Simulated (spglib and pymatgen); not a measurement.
Simulated powder pattern, Fe Kα, λ = 1.93735 Å (kinematic, ideal powder, no thermal factors, no anomalous dispersion; the 14 strongest lines at most, above 1 %, up to 2θ = 90°):

```json
[
 {"2θ (°)": "17.74", "I/Imax (%)": "100"},
 {"2θ (°)": "19.25", "I/Imax (%)": "27"},
 {"2θ (°)": "19.38", "I/Imax (%)": "41"},
 {"2θ (°)": "20.69", "I/Imax (%)": "27"},
 {"2θ (°)": "23.45", "I/Imax (%)": "35"},
 {"2θ (°)": "38.44", "I/Imax (%)": "83"},
 {"2θ (°)": "38.57", "I/Imax (%)": "34"},
 {"2θ (°)": "38.65", "I/Imax (%)": "47"},
 {"2θ (°)": "49.50", "I/Imax (%)": "18"},
 {"2θ (°)": "49.82", "I/Imax (%)": "32"},
 {"2θ (°)": "50.17", "I/Imax (%)": "24"},
 {"2θ (°)": "50.19", "I/Imax (%)": "23"},
 {"2θ (°)": "60.68", "I/Imax (%)": "41"},
 {"2θ (°)": "61.08", "I/Imax (%)": "19"}
]
```

Question: Which structure gives this pattern?
A) TaRu3, P6₃/mmc (No. 194), a = b = 5.5609 Å, c = 4.3605 Å, α = β = 90.00°, γ = 120.00°
B) Ta3Br7, Cmce (No. 64), a = 14.1518 Å, b = 13.9002 Å, c = 11.8438 Å, α = β = γ = 90.00°
C) TaBr5, C2/m (No. 12), a = 19.9689 Å, b = 19.0634 Å, c = 6.3584 Å, α = γ = 90.00°, β = 90.75°
D) TaCo3, P6₃/mmc (No. 194), a = b = 5.1186 Å, c = 4.1155 Å, α = β = 90.00°, γ = 120.00°

Answer: C, TaBr5, C2/m (No. 12), a = 19.9689 Å, b = 19.0634 Å, c = 6.3584 Å, α = γ = 90.00°, β = 90.75°

Other candidates: Ta3Br7, DFT-relaxed, Materials Project mp-29412; TaRu3, DFT-relaxed, Materials Project mp-1187258; TaCo3, DFT-relaxed, Materials Project mp-1095124.

Coordinates from mp-1203015 of the Materials Project (computed, not measured). By spglib and pymatgen, symprec 0.01 Å.
